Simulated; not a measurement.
**MgGaSiH (built on the sites of a database entry of SrGaSiH): from the cell to its phonons**

Aim: the phonons of MgGaSiH (built on the sites of a database entry of SrGaSiH) at a cell relaxed beforehand at this level. After the zone centre comes a 3×3×2 q mesh on a 12×12×8 k mesh.

Program: an electronic-structure code. Level of theory: DFT PBEsol, scalar-relativistic, plane waves, PAW. Results are calculated unless marked as measured.

The structure was built from a prototype and need not be the compound's stable phase.

## 1. The starting structure

Symmetry: P3m1, No. 156, trigonal system. Conventional cell: a = 3.909 Å, b = 3.909 Å, c = 4.673 Å, α = 90.00°, β = 90.00°, γ = 120.00°. Nearest to Mg lie 3 H at 2.29 Å and 3 Si at 2.87 Å. Ga has 1 H at 1.69 Å and 3 Si at 2.40 Å nearest. Nearest to Si lie 3 Ga at 2.40 Å and 3 Mg at 2.87 Å. Nearest to H lie 1 Ga at 1.69 Å. Farther neighbours are not listed.

## 2. Modes at Γ

The cell comes from relaxations at this level that are not shown. The zone centre comes first: it holds the modes that light can see, as far as symmetry allows. No field response is asked, since the mesh shows no gap.

File input.yaml:

```yaml
crystal:
  lattice:
    - [3.908604805, -3.1356e-06, 0.0]
    - [-1.954299687, 3.3849526223, 0.0]
    - [0.0, 0.0, 4.6734260743]
  atoms:
    - { symbol: Mg, position: [0.0, 0.0, 0.0131644992] }
    - { symbol: Ga, position: [0.6666666667, 0.3333333333, 0.5653040007] }
    - { symbol: Si, position: [0.3333333333, 0.6666666667, 0.3909413631] }
    - { symbol: H, position: [0.6666666667, 0.3333333333, 0.9274901371] }
kpoints:
  mp_grid: { grid: [12, 12, 8] }
hamiltonian:
  xc: pbesol
scf:
  occupations: { method: methfessel_paxton, width: 0.15 }
output:
  eigenvalues: true
phonons:
  method: dfpt
```

Command:

```sh
$ dft run input.yaml --threads 4 --pin off --max-ram 7168MiB --backend cpu --events-out ev --progress --plain --runs-dir out
```

Numbers of over 12 decimals in the logs are rounded to 6 here.

What it wrote:

```text
Engine: dft, aarch64-unknown-linux-gnu
Pseudopotentials: kind: paw
Pseudopotential: Mg, paw, valence charge 10, recommended cutoff 420 eV (normal), Mg.paw
Pseudopotential: Ga, paw, valence charge 13, recommended cutoff 420 eV (normal), Ga.paw
Pseudopotential: Si, paw, valence charge 4, recommended cutoff 420 eV (normal), Si.paw
Pseudopotential: H, paw, valence charge 1, recommended cutoff 420 eV (normal), H.paw
Functional definition: PBEsol
  exchange = pbesol_x
  correlation = pbesol_c
Crystal: 4 atoms, lattice volume = 61.831 Å³
Basis set: ecut = 420 eV, 1215 PW (Γ), exchange–correlation on 54×54×64 points (8 copies of the dense FFT grid, shifted against one another)
Bands: 18, of which v1, the nominal top of the filled ones, is band 14 counted from 1 (13 counted from 0)
Symmetry: 6 space group operations
k-points: 320 of 1152 (irreducible under 2 space group operations, time reversal used)
Non-local potential: Mg, projectors of the file, l = 0: 3, l = 1: 2, l = 2: 1
Non-local potential: Ga, projectors of the file, l = 0: 2, l = 1: 2, l = 2: 3, l = 3: 1
Non-local potential: Si, projectors of the file, l = 0: 2, l = 1: 2, l = 2: 2
Non-local potential: H, projectors of the file, l = 0: 2, l = 1: 1
PAW form: soft (Blöchl's): semilocal exchange-correlation on the pseudo side does not see the compensation charge
PAW frozen core: Mg, regenerated for the run's functional, and the local potential with it (the file was generated under x = pbe(κ = 0.804, μ = 0.219515), c = pbe(β = 0.066725))
PAW frozen core: Ga, regenerated for the run's functional, and the local potential with it (the file was generated under x = pbe(κ = 0.804, μ = 0.219515), c = pbe(β = 0.066725))
PAW frozen core: Si, regenerated for the run's functional, and the local potential with it (the file was generated under x = pbe(κ = 0.804, μ = 0.219515), c = pbe(β = 0.066725))
PAW one-centre angular grid: Mg, 110 points (default); XC on 64 Gauss nodes
PAW one-centre angular grid: Ga, 590 points (default); XC on 64 Gauss nodes
PAW one-centre angular grid: Si, 110 points (default); XC on 64 Gauss nodes
PAW one-centre angular grid: H, 110 points (default); XC on 64 Gauss nodes
Initial density: superposition of atomic densities (neutral atoms: chi_scale 0, normalization atom), corrected by the library's trained network
Initial wavefunctions: pseudopotential atomic-orbital guess
Functional: x = pbesol(κ = 0.804, μ = 0.123457), c = pbesol(β = 0.046)
SCF iter   1: F=—  HF=-6292.056798 eV  |F-HF|=—  |Δ(HF+E_count)|=         —  Δρ=5.64e-3  dr2=2.18e-2  ethr=1.77e-3  ⟨swp⟩=5.2  Hψ=28271  notcnv=0
preconditioner: auto → Kerker (q_TF=auto, 2.391 Å⁻¹)  [metal: Δε(μ)=0.011 eV  Ē_g=12.842 eV  σ=0.150 eV  W_gap=0.06  n_scr=20 (ndim 8)  ℏωp=21.1 eV  f_vac=0.000  D(μ)=0.64/eV (n_scr^D=2)]
SCF iter   2: F=—  HF=-6292.051420 eV  |F-HF|=—  |Δ(HF+E_count)|=   5.38e-3  S|Δr|=    0.00e0  Δρ=3.30e-3  dr2=9.05e-3  ethr=7.78e-5  ⟨swp⟩=1.0  Hψ=8337  notcnv=0
SCF iter   3: F=—  HF=-6292.048963 eV  |F-HF|=—  |Δ(HF+E_count)|=   2.46e-3  S|Δr|=    0.00e0  Δρ=6.71e-4  dr2=5.67e-4  ethr=3.23e-5  ⟨swp⟩=2.0  Hψ=7295  notcnv=0
SCF iter   4: F=—  HF=-6292.048863 eV  |F-HF|=—  |Δ(HF+E_count)|=   1.00e-4  S|Δr|=    0.00e0  Δρ=5.56e-4  dr2=2.11e-4  ethr=2.02e-6  ⟨swp⟩=2.0  Hψ=7506  notcnv=0
SCF iter   5: F=—  HF=-6292.048812 eV  |F-HF|=—  |Δ(HF+E_count)|=   5.14e-5  S|Δr|=    0.00e0  Δρ=1.97e-4  dr2=2.74e-5  ethr=7.52e-7  ⟨swp⟩=2.0  Hψ=8827  notcnv=0
SCF iter   6: F=—  HF=-6292.048796 eV  |F-HF|=—  |Δ(HF+E_count)|=   1.60e-5  S|Δr|=    0.00e0  Δρ=6.13e-5  dr2=3.50e-6  ethr=9.80e-8  ⟨swp⟩=2.0  Hψ=8832  notcnv=0
SCF iter   7: F=—  HF=-6292.048797 eV  |F-HF|=—  |Δ(HF+E_count)|=   1.03e-6  S|Δr|=    0.00e0  Δρ=1.04e-5  dr2=9.84e-8  ethr=1.25e-8  ⟨swp⟩=2.0  Hψ=6869  notcnv=0
SCF iter   8: F=—  HF=-6292.048795 eV  |F-HF|=—  |Δ(HF+E_count)|=   1.76e-6  S|Δr|=    0.00e0  Δρ=3.71e-6  dr2=8.44e-9  ethr=3.51e-10  ⟨swp⟩=2.8  Hψ=9017  notcnv=0
SCF iter   9: F=—  HF=-6292.048795 eV  |F-HF|=—  |Δ(HF+E_count)|=   1.21e-9  S|Δr|=    0.00e0  Δρ=8.61e-7  dr2=6.31e-10  ethr=3.01e-11  ⟨swp⟩=2.0  Hψ=6878  notcnv=0
SCF iter  10: F=—  HF=-6292.048795 eV  |F-HF|=—  |Δ(HF+E_count)|=  1.01e-10  S|Δr|=    0.00e0  Δρ=1.98e-7  dr2=4.29e-11  ethr=2.25e-12  ⟨swp⟩=2.0  Hψ=8930  notcnv=0
SCF iter  11: F=-6292.048795 eV  HF=-6292.048795 eV  |F-HF|=1.82e-12  |Δ(HF+E_count)|=  8.19e-12  S|Δr|=    0.00e0  Δρ=6.24e-8  dr2=3.80e-12  ethr=1.00e-12  ⟨swp⟩=5.1  Hψ=24085  notcnv=0
SCF 1 converged in 11 iterations: F = -6292.048795 eV  dr2 = 3.80e-12
  greatest PAW one-centre occupation: 1.000 electrons in one spin orbital (limit 2), on the Mg atom at site 0 (counted from 0), in its partial waves of l = 0
DFPT response loops at Γ: preconditioner auto → Kerker (q_TF=auto, 2.391 Å⁻¹) (partly filled bands, converged f_vac=0.000); β = 1.00, the filter's whole step (`scf.mixing.beta` (0.50) is not read by the response loops under this deck's `scf.mixing.preconditioner`; to damp them name `kerker` or `kerker_dos`, under which they read `scf.mixing.beta`, and type it under 1.00, their step now; both keys bind the ground state too); Broyden in place of MSR1
SCF converged after 11 iterations
Stability not checked: this state was not tested for a lower state beside it, because cold or Methfessel-Paxton smearing, or corrected tetrahedra, fill the levels in a way that the test cannot read (fill_not_monotonic; see scf.lower_state_search)
Free energy (F): -6292.048795 eV
Harris-Foulkes:  -6292.048795 eV  (|F-HF|=1.82e-12)
Internal energy: -6292.048520 eV  (E = F + TS)
E sigma→0 (E₀):  -6292.048726 eV
Entropy (-TS):   -0.000275 eV (-0.069 meV/atom)
Fermi energy:    7.290126 eV
--- Per-component energies (eV) ---
  E_band       = -403.247111
  E_kinetic    = 245.171305
  E_local      = -3740.889610  (includes V_loc(G=0)·N_el)
  E_nonlocal   = 547.890039
  E_hartree    = 1568.817870
  E_xc         = -161.278072
  E_vxc        = -154.344385  (∫ρ·V_xc dr)
  E_paw        = -2728.537763  (= ΣΔE_a)
  E_vpaw       = -438.708962  (= ΣTr[D̂ρ^β])
  E_aug_tail   = -0.001200  (compensation charges beyond the density's cutoff)
  E_ewald      = -2024.174490
  E_core_change = 0.953401  (= ΣΔE_core)
  E_smearing   = -0.000275  (= −TS)
  E_closure    = -0.000000  (closes the sum)
  Σ components = -6292.048795   (vs F -6292.048795, Δ=0.00e0)
--- Band table (eV; the first three rows and the last of 320) ---
  k-point 0: bands = [... 10 lower, 2.2230, 4.1050, 7.4674, 7.4674, 9.3621, 10.1789, 10.1789, 11.7476]
  k-point 1: bands = [... 10 lower, 1.5116, 4.9095, 7.5081, 7.5081, 9.5177, 10.2392, 10.2392, 11.6528]
  k-point 2: bands = [... 10 lower, 0.4551, 6.1892, 7.6123, 7.6123, 9.9853, 10.4015, 10.4015, 11.3361]
  k-point 319: bands = [... 10 lower, 0.6293, 2.2987, 3.9405, 4.9203, 6.9951, 11.8349, 12.8166, 13.0355]
--- Phonons (Γ-DFPT): 8 representative perturbations + reference, on 320 of 1152 k-points (Σ response iterations 28) ---
  k mesh reduced under 2 symmetry operations, with k and −k counted as one. Each operation leaves every solved perturbation unchanged. A smaller set is not used because it would not reduce the number of displacements times k-points to solve
  ASR residual: 6.089e-5 → 0.000e0 eV/Å²; symmetrization residual: 9.832e-5 eV/Å²
  ASR residual per site (eV/Å²): 6.09e-5 2.02e-5 1.22e-5 4.27e-6
  Γ frequencies (cm⁻¹): 0.00 0.00 0.00 110.39 110.39 150.47 230.17 318.40 318.40 446.28 446.28 1340.99
  non-analytic LO–TO correction: not included (Born effective charges unavailable; polar crystals: no LO–TO splitting at Γ)
```

Run time: 89 s. Hardware: 4 threads of Arm Neoverse V1, shared host; peak memory 1.3 GiB; 5.6 min of CPU time.

This step gave:

| Property | Result |
| --- | --- |
| volume per atom | 15.46 Å³ |
| gap on the k-mesh | 0 eV |
| sum-rule residual before enforcement | 6.09e-5 eV/Å² |
| point group | 3m |
| highest optical mode at the zone centre (no LO-TO term) | 1341 cm⁻¹ |
| lowest optical zone-centre mode | 110.4 cm⁻¹ |

Patterns of degenerate modes are one choice out of their space. Modes at Γ, with each element's share of the kinetic energy:

```csv
mode,frequency (cm⁻¹),symmetry,Mg %,Ga %,Si %,H %
1,0.0,acoustic,20,57,23,1
2,0.0,acoustic,20,57,23,1
3,0.0,acoustic,20,57,23,1
4,110.4,E,80,15,4,0
5,110.4,E,80,15,4,0
6,150.5,A1,79,19,2,0
7,230.2,A1,1,24,75,0
8,318.4,E,0,28,67,5
9,318.4,E,0,28,67,5
10,446.3,E,0,0,6,94
11,446.3,E,0,0,6,94
12,1341.0,A1,0,1,0,99
```

Displacements in mode 5 (110.4 cm⁻¹), the largest set to 1:
```
Mg1 -0.95  1.00  0.00
Ga2  0.24 -0.26  0.00
Si3  0.21 -0.22  0.00
H4   0.22 -0.23  0.00
```

Displacements in mode 11 (446.3 cm⁻¹), the largest set to 1:
```
Mg1  0.00  0.00  0.00
Ga2  0.00  0.00  0.00
Si3  0.01 -0.05  0.00
H4  -0.14  1.00  0.00
```

Before it was imposed, the acoustic sum rule was missed by 6.1e-5 eV/Å². Small misses are needed for a sound result but don't prove that mesh and cutoff are converged. The lowest optical mode is real, 110 cm⁻¹.

## 3. The dispersion

Stability and thermal properties need the whole zone. Linear response on a 3×3×2 q mesh gives force constants as far as a supercell of that size would.

Changes to input.yaml since step 2:

```diff
@@ -20 +20,9 @@
   method: dfpt
+  qmesh: [3, 3, 2]
+  temperatures: { t_max: 1000, t_step: 50 }
+  qpath:
+    path:
+      - [[0.0, 0.0, 0.0], [0.5, 0.0, 0.0], [0.33333333, 0.33333333, 0.0], [0.0, 0.0, 0.0], [0.0, 0.0, 0.5], [0.5, 0.0, 0.5], [0.33333333, 0.33333333, 0.5], [0.0, 0.0, 0.5]]
+      - [[0.5, 0.0, 0.5], [0.5, 0.0, 0.0]]
+      - [[0.33333333, 0.33333333, 0.5], [0.33333333, 0.33333333, 0.0]]
+    npoints: 10
```

What it wrote:

```text
Warning: phonons: the dynamical matrix that this run interpolates holds no multipole term above the dipole-dipole one, and a site of this crystal is no centre of inversion, so its interpolated transverse optical and acoustic branches and sound speeds can stay off near Gamma, and the density of states and the thermodynamics with them. What a run solves at a wave vector of phonons.qpoints, Gamma apart, where the deck admits one, is free of this, and under fd what a larger phonons.supercell samples
[...]
Crystal: 4 atoms, lattice volume = 61.831 Å³
Basis set: ecut = 420 eV, 1215 PW (Γ), exchange–correlation on 54×54×64 points (8 copies of the dense FFT grid, shifted against one another)
Bands: 18, of which v1, the nominal top of the filled ones, is band 14 counted from 1 (13 counted from 0)
Symmetry: 6 space group operations
k-points: 131 of 1152 (time reversal used)
[...]
SCF iter   1: F=—  HF=-6292.056799 eV  |F-HF|=—  |Δ(HF+E_count)|=         —  Δρ=5.64e-3  dr2=2.18e-2  ethr=1.77e-3  ⟨swp⟩=5.2  Hψ=11559  notcnv=0
[...]
SCF iter  11: F=-6292.048795 eV  HF=-6292.048795 eV  |F-HF|=9.09e-13  |Δ(HF+E_count)|=  8.19e-12  S|Δr|=    0.00e0  Δρ=5.58e-8  dr2=3.12e-12  ethr=1.00e-12  ⟨swp⟩=5.2  Hψ=9756  notcnv=0
SCF 1 converged in 11 iterations: F = -6292.048795 eV  dr2 = 3.12e-12
[...]
iter 1 solved again at ethr=2.41e-7 eV; its pass at ethr=3.10e-3 eV (dr2=6.74e-5 eV) is discarded
SCF iter   1: F=—  HF=-6292.048794 eV  |F-HF|=—  |Δ(HF+E_count)|=         —  Δρ=5.68e-7  dr2=1.19e-10  ethr=2.41e-7  ⟨swp⟩=3.0  Hψ=17889  notcnv=0
eigensolver tolerance schedule: the retry pair's looser diagonalisation over-reported the residual by 568772.77 of it (diagonalisation noise at an unbounded share of the residual, at the tolerance the schedule requests for it); recorded, not acted on — ethr = c·dr2/N_el stays at c = 1.0e-1
[...]
SCF iter   2: F=—  HF=-6292.048795 eV  |F-HF|=—  |Δ(HF+E_count)|=   1.25e-6  S|Δr|=    0.00e0  Δρ=2.77e-7  dr2=2.37e-11  ethr=1.00e-12  ⟨swp⟩=3.7  Hψ=6169  notcnv=0
[...]
SCF iter   4: F=-6292.048795 eV  HF=-6292.048795 eV  |F-HF|=3.64e-12  |Δ(HF+E_count)|=    0.00e0  S|Δr|=    0.00e0  Δρ=1.01e-7  dr2=3.79e-12  ethr=1.00e-12  ⟨swp⟩=2.0  Hψ=4653  notcnv=0
SCF 2 converged in 4 iterations: F = -6292.048795 eV  dr2 = 3.79e-12
phonons: the bands overlap, so this run is a metal and interpolates without the dipole-dipole term. If the crystal is really an insulator or semiconductor, its LO-TO splitting is missing
NSCF: frozen V_eff on 131 k-points
[...]
DFPT response loops at q = (0, 0, 0) (fractional): preconditioner auto → Kerker (q_TF=auto, 2.391 Å⁻¹) (partly filled bands, converged f_vac=0.000); β = 1.00, the filter's whole step (`scf.mixing.beta` (0.50) is not read by the response loops under this deck's `scf.mixing.preconditioner`; to damp them name `kerker` or `kerker_dos`, under which they read `scf.mixing.beta`, and type it under 1.00, their step now; both keys bind the ground state too); Broyden in place of MSR1
[...]
SCF converged after 11 iterations
[...]
Free energy (F): -6292.048795 eV
[...]
Internal energy: -6292.048520 eV  (E = F + TS)
E sigma→0 (E₀):  -6292.048726 eV
Entropy (-TS):   -0.000275 eV (-0.069 meV/atom)
Fermi energy:    7.290126 eV
[...]
--- Band table (eV; the first three rows and the last of 131) ---
  k-point 0: bands = [... 10 lower, 2.2230, 4.1050, 7.4674, 7.4674, 9.3621, 10.1789, 10.1789, 11.7476]
  k-point 1: bands = [... 10 lower, 1.5116, 4.9095, 7.5081, 7.5081, 9.5177, 10.2392, 10.2392, 11.6528]
  k-point 2: bands = [... 10 lower, 0.4551, 6.1892, 7.6123, 7.6123, 9.9853, 10.4015, 10.4015, 11.3361]
  k-point 130: bands = [... 10 lower, 0.2062, 2.0023, 3.2288, 4.7070, 6.1517, 12.8065, 13.7563, 14.1704]
--- Phonons (Γ-DFPT): 8 representative perturbations + reference (Σ response iterations 28) ---
  ASR residual: 1.883e-5 → 0.000e0 eV/Å²; symmetrization residual: 2.084e-6 eV/Å²
  ASR residual per site (eV/Å²): 1.68e-5 1.88e-5 1.33e-5 3.47e-6
[...]
--- Phonons (arbitrary-q DFPT): 6 irreducible q on the 3×3×2 mesh ---
  q = [0.0000, 0.0000, 0.0000] (star 1, of the zone-centre solve; hermiticity 2.33e-7, symmetrization 1.17e-7): -0.00 -0.00 0.00 110.39 110.39 150.47 230.17 318.40 318.40 446.28 446.28 1340.99
  q = [0.0000, 0.0000, -0.5000] (star 1, 8 solved perturbations in 2844 linear systems a pass and spin channel, the states on 580 of 1152 k-point pairs; hermiticity 5.76e-5, symmetrization 7.69e-6): 61.65 61.65 103.24 103.24 108.00 158.47 253.61 321.57 321.57 482.13 482.13 1397.63
[...]
sum rule: each row above includes the acoustic sum rule's correction from the zone centre's row sums; it moved no ω² by more than (0.97 cm⁻¹)²
  mesh force constants: q→R imaginary residual 0.00e0; ASR residual 1.883e-5 → 0.000e0 eV/Å²; symmetrization residual 3.553e-15 eV/Å²
  interpolated dispersion: 93 rows × 12 modes
  density of states and harmonic sums: on the 18×18×14 q-mesh, interpolated from the force constants of a 3×3×2 supercell (no non-analytic term)
  largest difference from the sums on the solved wave vectors: F 1.01e-1 eV, S 1.35e-4 and C_V 3.59e-5 eV/K
  zero-point energy: 0.230583 eV/cell   skipped modes (ω ≤ 0): 288, of them read as no rigid motion or as one in doubt: 285 (6.620e-1 modes/cell left out, lowest -402.31 cm⁻¹)   left out of the sums: 5.52e-2 of the cell's modes: C_V's classical limit lies that fraction below 3 k_B per atom; for a crystal, a wire or a layer, F and S can be off by more, and a phonons.interpolated_qmesh denser along its periods is the remedy for the sampling
```

Elapsed: 21 min, on 4 threads; peak memory 2.9 GiB.

This step gave:

```yaml
sum_rule_residual_before_enforcement: 1.88e-5 eV/Å²
lowest_frequency_on_the_path: -402.3 cm⁻¹
highest_frequency_on_the_path_or_at_a_solved_wavevector: 1398 cm⁻¹
lowest_mode_on_the_q_mesh_acoustic_modes_at_gamma_apart: -402.3 cm⁻¹
```

Frequencies (cm⁻¹) solved at each irreducible wavevector; negative means imaginary. Frequencies by wavevector, by row:

```csv
q in reciprocal lattice units,star,mode 1,mode 2,mode 3,mode 4,mode 10,mode 11,mode 12
0 0 0,1,0,0,0,110.4,446.3,446.3,1341
0 0 -0.5,1,61.6,61.6,103.2,103.2,482.1,482.1,1398
0 0.3333 0,6,-24.6,74.5,84,93.6,416,526.8,1372
0 0.3333 -0.5,6,-35.1,33.6,69.9,121.2,472.6,492.3,1336
0.3333 0.3333 0,2,-402.3,47.3,74.8,89.8,383.4,541.8,1379
0.3333 0.3333 -0.5,2,-49,44.9,107.8,111.5,440.7,498.6,1312
```

Interpolated from a 3×3×2 q mesh. Phonon branches along the path, in cm⁻¹:

```csv
point,branch 1,branch 2,branch 3,branch 4,branch 9,branch 10,branch 11,branch 12
Γ,0,0,0,110,318,446,446,1341
halfway,32,66,82,104,342,442,520,1363
M,-83,64,78,107,350,389,514,1379
halfway,-272,58,74,109,335,384,541,1379
K,-402,47,75,90,327,383,542,1379
halfway,-44,72,84,106,340,408,544,1367
Γ,0,0,0,110,318,446,446,1341
halfway,42,42,74,108,320,464,464,1370
A,62,62,103,103,322,482,482,1398
halfway,40,46,71,114,341,477,491,1356
L,-68,-6,74,128,356,467,492,1317
halfway,-61,62,72,117,358,453,497,1315
H,-49,45,108,112,359,441,499,1312
halfway,11,60,83,96,346,472,493,1346
A,62,62,103,103,322,482,482,1398
jump to L,-68,-6,74,128,356,467,492,1317
halfway,-30,46,71,108,352,428,491,1349
M,-83,64,78,107,350,389,514,1379
jump to H,-49,45,108,112,359,441,499,1312
halfway,-140,44,60,130,330,390,520,1346
K,-402,47,75,90,327,383,542,1379
```

(Part 1 of 2 ends here.)

[Logs are printed without paths, hosts, clocks, repeated set-up lines and the standing remarks that a program may print on its own settings, such as how far it seeks lower states.]

[Hosts, paths, dates, database ids (printed as entryN), source tags and the programs' standing remarks are cut or masked in the printed files.]
